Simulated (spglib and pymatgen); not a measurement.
A powder of MnAu3 is hexagonal.

Simulated powder pattern, Cu Kα, λ = 1.54184 Å (kinematic, ideal powder, no thermal factors, no anomalous dispersion; the 18 strongest lines at most, above 1 %, up to 2θ = 90°):

| 2θ (°) | I/Imax (%) |
|---|---|
| 17.76 | 4.5 |
| 25.90 | 17 |
| 31.02 | 6.5 |
| 35.97 | 24 |
| 37.93 | 27 |
| 40.84 | 100 |
| 49.78 | 3.7 |
| 52.15 | 4.2 |
| 53.26 | 15 |
| 64.66 | 17 |
| 70.48 | 20 |
| 70.88 | 2.3 |
| 76.27 | 2.7 |
| 77.48 | 21 |
| 79.36 | 15 |
| 81.08 | 3.1 |
| 87.62 | 1.8 |
| 88.50 | 3.9 |

Question: What lattice and cell parameters give these lines?

Answer: Centring P, a = b = 5.7664 Å, c = 4.7444 Å, α = β = 90.00°, γ = 120.00°. Lines: 17.76° (1 0 -1 0), 25.90° (1 0 -1 1), 31.02° (1 1 -2 0), 35.97° (2 0 -2 0), 37.93° (0002), 40.84° (2 0 -2 1), 49.78° (1 1 -2 2), 52.15° (2 1 -3 1), 53.26° (2 0 -2 2), 64.66° (2 2 -4 0), 70.48° (2 0 -2 3), 70.88° (3 1 -4 1), 76.27° (4 0 -4 0), 77.48° (2 2 -4 2), 79.36° (4 0 -4 1), 81.08° (0004), 87.62° (3 2 -5 1), 88.50° (4 0 -4 2). The structure behind the pattern has space group P6₃/mmc (No. 194); the lines alone need not fix it.

Structure: Materials Project mp-1186010, relaxed with DFT. By spglib and pymatgen, symprec 0.01 Å.
